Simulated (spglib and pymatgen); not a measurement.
## KZn4SbO7: a form to analyse

An unreduced description of a crystal follows.

```
CELL_PARAMETERS angstrom
      3.11893     5.40214    10.10554
     -3.11893     5.40214     0.00000
     -9.35678     5.40214     0.00000
ATOMIC_POSITIONS crystal
  K  0.26346 0.19442 0.54677
  K  0.76346 0.19442 0.38010
  O  0.52103 0.14393 0.49457
  O  0.02103 0.14393 0.48279
  O  0.75171 0.75309 0.34490
  O  0.52103 0.21463 0.95922
  O  0.99811 0.72512 0.94808
  O  0.75171 0.21792 0.88008
  O  0.25171 0.75309 0.02329
  O  0.25171 0.68275 0.55847
  O  0.75171 0.68275 0.88008
  O  0.02103 0.21463 0.94744
  O  0.25171 0.21792 0.02329
  O  0.02103 0.67928 0.48279
  O  0.52103 0.67928 0.95922
  O  0.49811 0.72512 0.44808
  Sb 0.13599 0.44936 0.75263
  Sb 0.63599 0.44936 0.91930
  Zn 0.19343 0.33448 0.14340
  Zn 0.44791 0.30589 0.74430
  Zn 0.44791 0.34515 0.22467
  Zn 0.94791 0.30589 0.07109
  Zn 0.44791 0.82552 0.22467
  Zn 0.94791 0.34515 0.55146
  Zn 0.94791 0.82552 0.07109
  Zn 0.69343 0.33448 0.64340
```

Problem. Reduce this cell to its standard setting and name the space group.

Solution. Hexagonal, point group 6mm, Pearson symbol hP26; the primitive cell holds 26 atoms. Sites, in one of the equivalent choices of origin:

Space group P6₃mc (No. 186); a = b = 6.238 Å, c = 10.106 Å, α = β = 90.00°, γ = 120.00°

| atom | site | symmetry | x | y | z |
|---|---|---|---|---|---|
| K | 2b | 3m. | 0.6667 | 0.3333 | 0.3225 |
| Zn | 2a | 3m. | 0.0000 | 0.0000 | 0.2525 |
| Zn | 6c | .m. | 0.3464 | 0.1732 | 0.0069 |
| Sb | 2b | 3m. | 0.3333 | 0.6667 | 0.1950 |
| O | 2a | 3m. | 0.0000 | 0.0000 | 0.0571 |
| O | 6c | .m. | 0.1784 | 0.3568 | 0.3107 |
| O | 6c | .m. | 0.0236 | 0.5118 | 0.0801 |

Structure: Materials Project mp-1193473, relaxed with DFT. Analysis: spglib and pymatgen, 0.01 Å.
